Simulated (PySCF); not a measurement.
These are PBE-D3(BJ)/def2-TZVP // PBE0-D4/def2-TZVP (PySCF) values and carry that method's errors. Isolated molecules, 0 K electronic values unless said otherwise. 

Reference species (SMILES): `B1CC1` (neutral, multiplicity 1).

```yaml
HOMO–LUMO gap: 3.80 eV
dipole_moment: 0.32 D
S1 oscillator strength: 0.000
```

Changed species: `B(C)=C`.

### Question
Give the shifts of the HOMO–LUMO gap, dipole moment and S1 oscillator strength.

### Answer
the HOMO–LUMO gap falls by 0.40 eV, to 3.40 eV; the dipole moment goes up by 1.36 D, to 1.68 D; the S1 oscillator strength is nearly the same.
